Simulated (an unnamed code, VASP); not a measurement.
# SnTeS in two plane-wave programs, part 2 of 2

Aim: how closely do two programs agree when they are given the same cell, functional and k mesh? Of the first pair: The structure shown is the start of the unnamed-code relaxation below; VASP solves that cell, so the two are compared at the walk's first step.

VASP 6.6.1 and the unnamed code.

So far: The structure; the unnamed code: relaxation, PBE; VASP: single point, PBE, start cell, pair 1.

## 3. VASP: single point, PBE, start cell, pair 1 (continued)

Level of this step: PBE; plane waves and PAW (Te, Sn_d, S) (VASP).

Numbers of over 12 decimals in the logs are rounded to 6 here.

From OUTCAR (step 3):

```text
ion  position               nearest neighbor table
   1  0.000  0.000  0.368-   2 2.81   2 2.81   2 2.81
   2  0.333  0.667  0.313-   3 2.72   3 2.72   3 2.72   1 2.81   1 2.81   1 2.81
   3  0.667  0.333  0.263-   2 2.72   2 2.72   2 2.72

  LATTYP: Found a hexagonal cell.
 ALAT       =     3.9275520000
 C/A-ratio  =     7.6741463894

 Subroutine GETGRP returns: Found  6 space group operations
 (whereof  6 operations were pure point group operations)

The static configuration has the point symmetry C_3v.

 Found     10 irreducible k-points:

   k-points           NKPTS =     10   k-points in BZ     NKDIM =     10   number of bands    NBANDS=     19

   dimension x,y,z NGX =    28 NGY =   28 NGZ =  200
   dimension x,y,z NGXF=    56 NGYF=   56 NGZF=  400

   ENCUT  =  400.0 eV  29.40 Ry    5.42 a.u.   6.40  6.40 49.15*2*pi/ulx,y,z

   NELECT =      26.0000    total number of electrons

 k-points in reciprocal lattice and weights: Automatic mesh
   0.00000000  0.00000000  0.00000000       0.016
   0.12500000  0.00000000  0.00000000       0.094
   0.25000000  0.00000000  0.00000000       0.094
   0.37500000  0.00000000  0.00000000       0.094
   0.50000000  0.00000000  0.00000000       0.047
   0.12500000  0.12500000  0.00000000       0.094
   0.25000000  0.12500000  0.00000000       0.188
   0.37500000  0.12500000  0.00000000       0.188
   0.25000000  0.25000000  0.00000000       0.094
   0.37500000  0.25000000  0.00000000       0.094

 dipolmoment           0.000000      0.000000     -0.085140 electrons x Angstroem

 average (electrostatic) potential at core
       1 -97.2745       2-110.5218       3 -94.2859

 E-fermi :  -3.3143

 k-point     1 :       0.0000    0.0000    0.0000
  band No.  band energies     occupation
    ...
      9      -4.6970      2.00000
     10      -4.5336      2.00000
     11      -4.5336      2.00000
     12      -3.4668      1.90944
     13      -3.4668      1.90944
     14      -2.3039      0.00000
     15      -0.5110      0.00000
     16       0.4730      0.00000
     17       0.4730      0.00000
     18       1.2473      0.00000
    ...

 k-point     2 :       0.1250    0.0000    0.0000
  band No.  band energies     occupation
    ...
      9      -5.4338      2.00000
     10      -4.8344      2.00000
     11      -4.6531      2.00000
     12      -4.4067      2.00000
     13      -3.5350      1.97605
     14      -1.7923      0.00000
     15      -0.1014      0.00000
     16       0.7975      0.00000
     17       0.8402      0.00000
     18       1.5380      0.00000
    ...

 k-point     3 :       0.2500    0.0000    0.0000
  band No.  band energies     occupation
    ...
      9      -6.7729      2.00000
     10      -5.5203      2.00000
     11      -5.3990      2.00000
     12      -4.4540      2.00000
     13      -3.7311      1.99952
     14      -2.1123      0.00000
     15       0.1502      0.00000
     16       1.3564      0.00000
     17       1.4662      0.00000
     18       2.2123      0.00000
    ...

  Total        0.9479676      0.9479677      1.4491900     -0.0000000     -0.0000000      0.0000000
  in kB        3.7720506      3.7720510      5.7664609     -0.0000000     -0.0000000      0.0000000
  external PRESSURE =       4.4368542 kB  Pullay stress =       0.0000000 kB

  energy-cutoff  :      400.00
  volume of cell :      402.65
      direct lattice vectors                 reciprocal lattice vectors
     3.927552000  0.000000000  0.000000000     0.254611524  0.147000024  0.000000000
    -1.963776000  3.401360000  0.000000000     0.000000000  0.294000047  0.000000000
     0.000000000  0.000000000 30.140609000     0.000000000  0.000000000  0.033177830

 POSITION                                       TOTAL-FORCE (eV/Angst)
 -----------------------------------------------------------------------------------
      0.00000      0.00000     11.10276         0.000000      0.000000      1.344047
     -0.00000      2.26757      9.44138         0.000000     -0.000000     -1.847696
      1.96378      1.13379      7.93246        -0.000000      0.000000      0.503650
 -----------------------------------------------------------------------------------
    total drift:                               -0.000000     -0.000025     -0.000798

  FREE ENERGIE OF THE ION-ELECTRON SYSTEM (eV)
  ---------------------------------------------------
  free  energy   TOTEN  =       -11.3803868093 eV

  energy  without entropy=      -11.3781794609  energy(sigma->0) =      -11.37928314

 vacuum level on the upper side and lower side of the slab         1.698         2.851

 total charge
# of ion       s       p       d       tot
------------------------------------------
    1        1.392   2.027   0.033   3.452
    2        1.067   1.012  10.086  12.165
    3        1.368   2.268   0.000   3.636
--------------------------------------------------
tot          3.827   5.307  10.118  19.252

[... 3 further parts left out ...]
```

## 4. Differences

Known differences besides the potentials themselves: the unnamed code cuts the interaction across the vacuum, VASP repeats the sheet with a dipole correction (LDIPOL); the data sets hold 36 valence electrons in the unnamed code (on its default PAW (the set named soft_2) files) and 26 in VASP; the cutoff is 420 eV in the unnamed code and 400 eV in VASP. Total energies have different zeros and are not compared.

Forces (eV/Å; atoms numbered as in POSCAR):

| atom | unnamed code x, y, z | VASP x, y, z |
| --- | --- | --- |
| Te1 | 0.000, 0.000, 1.325 | 0.000, 0.000, 1.344 |
| Sn2 | 0.000, 0.000, -1.828 | 0.000, 0.000, -1.848 |
| S3 | 0.000, 0.000, 0.502 | 0.000, 0.000, 0.504 |

The forces differ by 9.0 meV/Å r.m.s., which is 1.2 % of the r.m.s. force of 0.780 eV/Å (both taken over all components). Where the cell holds vacuum, a pressure given here is an average over it and none of the material.

## 5. The unnamed code: relaxation, PBE

This run makes the geometry at which the two programs are then compared.

The structure compared here is the end of the unnamed-code relaxation.

This is the run of step 2 again, met here at its other cell.

## 6. VASP: single point, PBE, relaxed cell, pair 2

The same cell, functional, mesh and smearing now go to VASP, with its own data sets.

INCAR reads:

```
SYSTEM = SnTeS
PREC = Accurate
ENCUT = 400
EDIFF = 1E-06
NELM = 120
ISMEAR = -1
SIGMA = 0.05
LREAL = .FALSE.
ALGO = Normal
GGA = PE
NBANDS = 19
LORBIT = 11
LWAVE = .FALSE.
LCHARG = .FALSE.
ISIF = 2
LDIPOL = .TRUE.
IDIPOL = 3
DIPOL = 0.5 0.5 0.315
LVHAR = .TRUE.
LASPH = .TRUE.
GGA_COMPAT = .FALSE.
NELMDL = -8
```

POSCAR reads:

```
SnTeS
1.0
    3.8901812950      0.0000000029      0.0000000000
   -1.9450906500      3.3689958254      0.0000000000
    0.0000000000      0.0000000000     30.1406092062
Te Sn S
1 1 1
Direct
    0.0000000000      0.0000000000      0.3728600710
    0.3333333333      0.6666666667      0.3095336864
    0.6666666667      0.3333333333      0.2623979114
```

KPOINTS reads:

```
Automatic mesh
0
Gamma
8 8 1
0 0 0
```

PAW data sets: Te, Sn_d and S (PBE family, release 64).

Command:

```sh
> mpirun -np 1 vasp_std
```

What it wrote:

```text
[... set-up lines as in an earlier step ...]
 entering main loop
       N       E                     dE             d eps       ncg     rms          rms(c)
DAV:   1     0.158997256253E+03    0.15900E+03   -0.92223E+03   460   0.826E+02
DAV:   2     0.656608548796E+01   -0.15243E+03   -0.14937E+03   521   0.205E+02
DAV:   3    -0.112720419991E+02   -0.17838E+02   -0.17753E+02   466   0.814E+01
DAV:   4    -0.118625088431E+02   -0.59047E+00   -0.58938E+00   561   0.179E+01
[...]
DAV:  23    -0.115422212779E+02   -0.58693E-05   -0.20870E-07   434   0.192E-03    0.429E-03
DAV:  24    -0.115422253111E+02   -0.40332E-05   -0.10583E-07   411   0.163E-03    0.349E-03
DAV:  25    -0.115422258378E+02   -0.52672E-06   -0.10381E-07   335   0.136E-03
   1 F= -.11542226E+02 E0= -.11535497E+02  d E =-.134576E-01
```

OUTCAR, selected parts (step 6):

```text
  Total       -0.0612992     -0.0612992     -0.0010726     -0.0000000     -0.0000000     -0.0000000
  in kB       -0.2486240     -0.2486240     -0.0043506     -0.0000000     -0.0000000     -0.0000000
  external PRESSURE =      -0.1671995 kB  Pullay stress =       0.0000000 kB

 POSITION                                       TOTAL-FORCE (eV/Angst)
 -----------------------------------------------------------------------------------
      0.00000      0.00000     11.23823        -0.000000      0.000000      0.015852
     -0.00000      2.24600      9.32953         0.000000     -0.000000     -0.022189
      1.94509      1.12300      7.90883        -0.000000      0.000000      0.006337
 -----------------------------------------------------------------------------------
    total drift:                               -0.000000      0.000001      0.000067

  FREE ENERGIE OF THE ION-ELECTRON SYSTEM (eV)
  ---------------------------------------------------
  free  energy   TOTEN  =       -11.5422258378 eV

  energy  without entropy=      -11.5287682642  energy(sigma->0) =      -11.53549705

[... 1 part as in an earlier step ...]

[... 2 further parts left out ...]
[key lines of the parts left out:]
E-fermi :  -2.8562
```

## 7. Comparison

What differs besides the data sets and the points named for the pairs above, as far as they apply: the data sets hold 36 valence electrons in the unnamed code (on its default PAW (the set named soft_2) files) and 26 in VASP. Total energies have different zeros and are not compared.

The largest component of a force difference here is 11 meV/Å. Where the cell holds vacuum, a pressure given here is an average over it and none of the material.

## 8. Summary of results

```yaml
r_m_s_force_difference_single_point_pbe_start_cell_pair_1: 1.2 % of the r.m.s. force
r_m_s_force_difference_single_point_pbe_relaxed_cell_pair_2: 4.5 meV/Å
```

The r.m.s. force difference is 1.2 % of the r.m.s. force (single point, PBE, start cell, pair 1), within the 3 % picked in this series as the mark of a large difference. The data sets hold unlike numbers of valence electrons (36 in the unnamed code and 26 in VASP), so part of the differences may come from the potentials. How closely two codes agree says nothing of how well the functional describes the real material.

[Lines on the potential files, build, host, timing and source positions are cut from VASP's logs without a mark.]

[Logs are printed without paths, hosts, clocks, repeated set-up lines and the standing remarks that a program may print on its own settings, such as how far it seeks lower states.]

[Hosts, paths, dates, database ids (printed as entryN), source tags and the programs' standing remarks are cut or masked in the printed files.]

[VASP runs that did not converge can be left out without a line of their own.]
